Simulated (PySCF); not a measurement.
CH4O2Si, SMILES C(O)(=O)[SiH3]. Atoms are numbered in the order given.

```xyz
8

O      1.0108     1.3000     0.2145
C      0.5420     0.1997     0.0733
O      1.3031    -0.9152     0.0656
Si    -1.3309    -0.1970    -0.1591
H      2.2255    -0.6288     0.1905
H     -1.5087    -0.9214    -1.4470
H     -2.0723     1.0894    -0.1671
H     -1.7749    -1.0587     0.9703
```
Charge 0, spin multiplicity 1.

The structure is a stationary point at ωB97X-D3(BJ)/def2-SVP. Other conformers were not sampled.

These are r2SCAN/def2-TZVPD (PySCF) values and carry that method's errors.

Isolated molecule, no solvent.

The total energy is -480.42139 hartree and the highest occupied level is -6.80 eV. The lowest empty level is -1.78 eV. The orbital gap is 5.01 eV and the dipole moment comes out as 1.42 D. The quadrupole, principal values (traceless, Buckingham form, about the centre of nuclear charge) comes out as -8.29, 0.40, 7.89 D·Å, the mean static polarisability is 50.5 bohr³ (7.49 Å³) and the polarisability, principal values is 40.6, 50.9, 60.1 bohr³.
